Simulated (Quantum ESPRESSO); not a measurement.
**Quantum ESPRESSO run on Mg2Ti (Amm2, 6 atoms in the cell): self-consistent single point**

Method: PBEsol, SSSP 1.1.2 efficiency (PBE) pseudopotentials (plane waves; Quantum ESPRESSO).

Input:

```fortran
&CONTROL
  calculation = 'scf'
  outdir = './tmp'
  pseudo_dir = './'
  tprnfor = .true.
  tstress = .true.
/
&SYSTEM
  ibrav = 0
  nat = 6
  ntyp = 3
  ecutwfc = 50
  ecutrho = 400
  occupations = 'smearing'
  smearing = 'methfessel-paxton'
  degauss = 0.019992
  nspin = 2
  starting_magnetization(3) = 0.083
  input_dft = 'pbesol'
/
&ELECTRONS
  conv_thr = 1.0d-9
  mixing_beta = 0.3
/
ATOMIC_SPECIES
Mg    24.3050  Mg.pbe-n-kjpaw_psl.0.3.0.UPF
Ti1   47.8670  ti_pbe_v1.4.uspp.F.UPF
Ti2   47.8670  ti_pbe_v1.4.uspp.F.UPF
ATOMIC_POSITIONS {crystal}
Mg    0.00000000    0.99519000    0.99519000
Mg    0.00000000    0.67124000    0.67124000
Mg    0.00000000    0.33171000    0.33171000
Mg    0.50000000    0.55745000    0.55745000
Ti1   0.50000000    0.23496000    0.23496000
Ti2   0.50000000    0.87612000    0.87612000
K_POINTS {automatic}
6 9 9  0 0 0
CELL_PARAMETERS {angstrom}
   5.06299000     0.00000000     0.00000000
   0.00000000     1.50475500     8.11067500
   0.00000000    -1.50475500     8.11067500
```

Log, with long lists cut:

```
     file Mg.pbe-n-kjpaw_psl.0.3.0.UPF: wavefunction(s)  3S renormalized

     Message from routine setup:
     using ibrav=0 with symmetry is DISCOURAGED, use correct ibrav instead
     G-vector sticks info
     --------------------
     sticks:   dense  smooth     PW     G-vecs:    dense   smooth      PW
     Sum        4751    2381    785               112747    39819    7545

     bravais-lattice index     =            0
     lattice parameter (alat)  =       9.5677  a.u.
     unit-cell volume          =     833.9816 (a.u.)^3
     number of atoms/cell      =            6
     number of atomic types    =            3
     number of electrons       =        32.00
     number of Kohn-Sham states=           20
     kinetic-energy cutoff     =      50.0000  Ry
     charge density cutoff     =     400.0000  Ry
     scf convergence threshold =      1.0E-09
     mixing beta               =       0.3000
     number of iterations used =            8  plain     mixing
     Exchange-correlation= PBESOL
                           (   1   4  10   8   0   0   0)

     crystal axes: (cart. coord. in units of alat)
               a(1) = (   1.000000   0.000000   0.000000 )
               a(2) = (   0.000000   0.297207   1.601954 )
               a(3) = (   0.000000  -0.297207   1.601954 )

     reciprocal axes: (cart. coord. in units 2 pi/alat)
               b(1) = (  1.000000  0.000000 -0.000000 )
               b(2) = ( -0.000000  1.682330  0.312119 )
               b(3) = (  0.000000 -1.682330  0.312119 )

     ./Mg.pbe-n-kjpaw_psl.0.3.0.UPF
     Pseudo is Projector augmented-wave + core cor, Zval =  2.0
     Shape of augmentation charge: PSQ
     Using radial grid of 1129 points,  4 beta functions with:
     Q(r) pseudized with 0 coefficients

     ./ti_pbe_v1.4.uspp.F.UPF
     Pseudo is Ultrasoft + core correction, Zval = 12.0
     Using radial grid of  851 points,  6 beta functions with:
     Q(r) pseudized with  6 coefficients,  rinner =    1.000   1.000   1.000
                                                       1.000   1.000

     ./ti_pbe_v1.4.uspp.F.UPF
     Pseudo is Ultrasoft + core correction, Zval = 12.0
     Using radial grid of  851 points,  6 beta functions with:
     Q(r) pseudized with  6 coefficients,  rinner =    1.000   1.000   1.000
                                                       1.000   1.000

     atomic species   valence    mass     pseudopotential
     Mg                2.00    24.30500     Mg( 1.00)
     Ti1              12.00    47.86700     Ti( 1.00)
     Ti2              12.00    47.86700     Ti( 1.00)

     Starting magnetic structure
     atomic species   magnetization
     Mg              0.000
     Ti1             0.000
     Ti2             0.083

      4 Sym. Ops. (no inversion) found

   Cartesian axes

     site n.     atom                  positions (alat units)
         1        Mg     tau(   1) = (   0.0000000   0.0000000   3.1884964  )
         2        Mg     tau(   2) = (   0.0000000   0.0000000   2.1505907  )
         3        Mg     tau(   3) = (   0.0000000   0.0000000   1.0627680  )
         4        Mg     tau(   4) = (   0.5000000   0.0000000   1.7860181  )
         5        Ti1    tau(   5) = (   0.5000000   0.0000000   0.7527900  )
         6        Ti2    tau(   6) = (   0.5000000   0.0000000   2.8070072  )

     number of k points=   100  Methfessel-Paxton smearing, width (Ry)=  0.0200

     Number of k-points >= 100: set verbosity='high' to print them.

     Dense  grid:   112747 G-vectors     FFT dimensions: (  64, 100, 100)

     Smooth grid:    39819 G-vectors     FFT dimensions: (  45,  72,  72)

     Initial potential from superposition of free atoms

     starting charge      29.9962, renormalised to      32.0000

     negative rho (up, down):  1.302E-03 1.192E-03

     Self-consistent Calculation

     iteration #  1     ecut=    50.00 Ry     beta= 0.30
     Davidson diagonalization with overlap
     ethr =  1.00E-02,  avg # of iterations =  2.9

     negative rho (up, down):  1.188E-03 1.191E-03

     total energy              =    -368.84979623 Ry
     estimated scf accuracy    <       1.25682096 Ry

     total magnetization       =     0.32 Bohr mag/cell
     absolute magnetization    =     0.54 Bohr mag/cell

     iteration #  2     ecut=    50.00 Ry     beta= 0.30
     Davidson diagonalization with overlap
     ethr =  3.93E-03,  avg # of iterations =  2.5

     negative rho (up, down):  1.164E-03 1.240E-03

     total energy              =    -368.92431702 Ry
     estimated scf accuracy    <       0.92472153 Ry

     total magnetization       =     0.57 Bohr mag/cell
     absolute magnetization    =     0.63 Bohr mag/cell

     iteration #  3     ecut=    50.00 Ry     beta= 0.30
     Davidson diagonalization with overlap
     ethr =  2.89E-03,  avg # of iterations =  2.1

     negative rho (up, down):  1.043E-03 1.163E-03

     total energy              =    -368.99027189 Ry
     estimated scf accuracy    <       0.57661370 Ry

     total magnetization       =     0.33 Bohr mag/cell
     absolute magnetization    =     0.60 Bohr mag/cell

   [... 25 blocks of this kind left out ...]

     iteration # 29     ecut=    50.00 Ry     beta= 0.30
     Davidson diagonalization with overlap
     ethr =  1.67E-11,  avg # of iterations =  7.9

     negative rho (up, down):  7.060E-04 7.064E-04

     total energy              =    -369.06289604 Ry
     estimated scf accuracy    <          1.7E-09 Ry

     total magnetization       =     0.00 Bohr mag/cell
     absolute magnetization    =     0.00 Bohr mag/cell

     iteration # 30     ecut=    50.00 Ry     beta= 0.30
     Davidson diagonalization with overlap
     ethr =  5.38E-12,  avg # of iterations =  7.6

     negative rho (up, down):  7.060E-04 7.064E-04

     Magnetic moment per site  (integrated on atomic sphere of radius R)
     atom   1 (R=0.243)  charge=  0.9121  magn=  0.0000
     atom   2 (R=0.243)  charge=  0.9454  magn=  0.0000
     atom   3 (R=0.243)  charge=  1.0352  magn=  0.0000
     atom   4 (R=0.243)  charge=  0.9082  magn=  0.0000
     atom   5 (R=0.223)  charge= 10.1613  magn= -0.0001
     atom   6 (R=0.223)  charge= 10.1551  magn=  0.0005

     End of self-consistent calculation

     Number of k-points >= 100: set verbosity='high' to print the bands.

     the Fermi energy is     6.1639 ev

!    total energy              =    -369.06289609 Ry
     estimated scf accuracy    <          3.7E-10 Ry
     smearing contrib. (-TS)   =      -0.00098068 Ry
     internal energy E=F+TS    =    -369.06191541 Ry

     The total energy is F=E-TS. E is the sum of the following terms:
     one-electron contribution =    -208.69076727 Ry
     hartree contribution      =     109.67968311 Ry
     xc contribution           =     -41.97362668 Ry
     ewald contribution        =    -106.25311755 Ry
     one-center paw contrib.   =    -121.82408701 Ry

     total magnetization       =     0.00 Bohr mag/cell
     absolute magnetization    =     0.00 Bohr mag/cell

     convergence has been achieved in  30 iterations

     negative rho (up, down):  7.060E-04 7.064E-04

     Forces acting on atoms (cartesian axes, Ry/au):

     atom    1 type  1   force =     0.00000000    0.00000000   -0.00259596
     atom    2 type  1   force =     0.00000000    0.00000000   -0.00021256
     atom    3 type  1   force =     0.00000000    0.00000000   -0.00156636
     atom    4 type  1   force =     0.00000000    0.00000000    0.00227875
     atom    5 type  2   force =     0.00000000    0.00000000    0.00580086
     atom    6 type  3   force =     0.00000000    0.00000000   -0.00370473

     Total force =     0.007862     Total SCF correction =     0.000020

     negative rho (up, down):  7.060E-04 7.064E-04
          total   stress  (Ry/bohr**3)                   (kbar)     P=      -15.29
  -0.00007110   0.00000000   0.00000000          -10.46        0.00        0.00
   0.00000000  -0.00011052   0.00000000            0.00      -16.26        0.00
   0.00000000   0.00000000  -0.00013014            0.00        0.00      -19.14

   JOB DONE.
```

The run converged in 30 iterations.

The starting cell comes from a database of computed structures (which also holds hypothetical and non-ambient phases and stackings), without a prior relaxation at this level. The starting moments vanished: the run ended non-magnetic.

Cost on one core of a shared machine: roughly 30 min.
